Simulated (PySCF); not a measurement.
C2H6As, SMILES C[As]C, multiplicity 2. The structure is a stationary point at PBE-D3(BJ)/def2-SVP. The isomer is the one that the SMILES or the coordinates give; other isomers of the formula were not compared.

Computed equilibrium geometry at PBE-D3(BJ)/def2-SVP (PySCF confirms it by a frequency run) as bond lengths and angles, and its point group:
point group C2v.
Atoms: C1 As2 C3 H4 H5 H6 H7 H8 H9. Bond lengths (Å): C1–As2 1.986, C1–H4 1.110, C1–H5 1.107, C1–H6 1.110, As2–C3 1.986, C3–H7 1.110, C3–H8 1.107, C3–H9 1.110. Angles (°): As2–C1–H4 110.5, As2–C1–H5 109.9, As2–C1–H6 110.5, H4–C1–H5 108.9, H4–C1–H6 108.2, H5–C1–H6 108.9, C1–As2–C3 95.6, As2–C3–H7 110.5, As2–C3–H8 109.9, As2–C3–H9 110.5, H7–C3–H8 108.9, H7–C3–H9 108.2, H8–C3–H9 108.9.
Charge 0, spin multiplicity 2.
